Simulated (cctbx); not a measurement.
# Which space group?

Cell: a = 7.4830 Å, b = 4.6390 Å, c = 7.5310 Å, α = 90.00°, β = 90.18°, γ = 90.00°. Expected content of the cell: Pr4 Sn4 Co4.

Simulated single-crystal data (cctbx): Ag Kα, λ = 0.56087 Å, to d = 0.65 Å, 50 % of the full sphere, strongest reflection 20000 counts, noise from counting, a 4 % proportional error and a noise floor of 4 counts (s.d.); no absorption.

A first pass over the reflections prints:

```text
2032 reflections to d = 0.650 A
centring   violations  <I/sigma> of those
    A        753 of  1018      9.8
    B        709 of   974      9.6
    C        734 of  1034      9.5
    I        751 of  1021      9.5
    R        985 of  1348      9.6
    F       1098 of  1513      9.6
Laue class    unique    Rint  (classes that these axes allow; Friedel mates merged)
P -1             1518   0.030
P 1 2/m 1        1004   0.034
space group    extra absences  I>4sigma  <I/sigma>
P 1 2 1                 0          0         -  acentric
P 1 21 1                5          0       0.1  acentric
P 1 m 1                 0          0         -  acentric
P 1 2/m 1               0          0         -  centric
P 1 21/m 1              5          0       0.1  centric
Wilson B = 1.38 A^2   <|E^2-1|> = 0.919 (0.968 centric, 0.736 acentric)   E^2>4: 3.9 %
shell (A)         n   <I/sigma>
 5.32 - 1.29    128     17.7
 1.29 - 1.03    129     14.5
 1.03 - 0.90    122     15.3
 0.90 - 0.82    121     12.1
 0.82 - 0.76    123     11.8
 0.76 - 0.72    123     10.2
 0.72 - 0.68    115     10.2
 0.68 - 0.65    143      9.0
```

**Question.** What are the lattice type, the Laue class and the likely space group?

Every centring test has many violations, so the lattice is primitive.

Rint stays low (0.030 to 0.034) up to P 1 2/m 1, the highest class in these axes.

5 settings pass the absence test. The most absences obeyed, 5, belong to P 1 21 1 and P 1 21/m 1, which absences can't tell apart.

⟨|E²−1|⟩ = 0.919 leans to a centrosymmetric structure. The Wilson B of 1.38 Å² means U ≈ 0.0175 Å².

The true group is P2_1/m (no. 11), Laue class 2/m, centrosymmetric. The tables only narrow the choice to the tied entries; cell content, site symmetry and trial solutions must settle it.

The model is made up (kin elements in a known structure type, no relaxation), so it says nothing on whether the phase exists.

The run (cctbx, space-group search, PrCoSn) took 0.25 s on 1 thread of Arm Neoverse V2, shared host.

[Logs are printed without paths, hosts, clocks, repeated set-up lines and the standing remarks that a program may print on its own settings, such as how far it seeks lower states.]
